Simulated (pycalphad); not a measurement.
**Effect of Cr content in Zn-Cr**

Source of the numbers: pycalphad with the COST 507 light-alloy database (1999); pressure 1 atm. These are 1990s assessments: newer ones move some temperatures and phases. Amounts are mole fractions of atoms.

Q: One of these alloys has its liquidus at 720 °C, its solidus at 419 °C, and holds hcp (Zn) 0.63, CRZN17 0.37 at 377 °C. Which?
A. Zn-2.74Cr (at.%)
B. Zn-1.37Cr (at.%)
C. Zn-4.11Cr (at.%)
D. Zn-0.34Cr (at.%)
E. Zn-1.03Cr (at.%)
F. Zn-2.05Cr (at.%)

A: F, Zn-2.05Cr (at.%). The others: Zn-0.34Cr (at.%), liquidus 486, solidus 419; Zn-1.03Cr (at.%), liquidus 614, solidus 419; Zn-1.37Cr (at.%), liquidus 656, solidus 419; Zn-2.74Cr (at.%), liquidus 771, solidus 419; Zn-4.11Cr (at.%), liquidus 849, solidus 419

Database names, with the compositions (at.%) that they take in these runs: CRZN17: Zn 94 Cr 6.
